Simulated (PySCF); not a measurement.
Gas-phase reaction: 3 CH2F2 + 2 C4H10 (isobutane) = 3 CH2CF2 + 5 CH4

Energies from PySCF, thermal terms from the rigid-rotor harmonic-oscillator model, ideal gas at 1 bar. † marks an energy on the PBE0/def2-TZVP geometry and frequencies; other levels use their own. 6-31G* has spherical d functions here. All species are closed-shell singlets. B3LYP is the form with VWN-RPA correlation. The harmonic model lacks anharmonicity and excited electronic states, which grow with temperature; levels with a mode under 35 cm⁻¹ are left out. Internal rotation in C4H10 (isobutane) is treated as a harmonic vibration of one conformer, which makes the entropy rough.

ΔH° and ΔS° at 298 K: B3LYP/6-31G* 130 kJ, 401 J/K; B3LYP/def2-TZVP† 122 kJ, 399 J/K; HF/6-31G* 178 kJ, 403 J/K.

### Question
With the heat capacities included, give log10 K (1 bar) at 1200, 1400, 1800, 2000, 2500 K from B3LYP/6-31G*, B3LYP/def2-TZVP†, HF/6-31G*.

### Answer
```
T (K)  B3LYP/6-31G*  B3LYP/def2-TZVP†  HF/6-31G*
-----  ------------  ----------------  ---------
1200           15.5              15.8       13.6
1400           16.2              16.4       14.6
1800           17.0              17.2       15.9
2000           17.3              17.4       16.3
2500           17.7              17.8       17.0
```
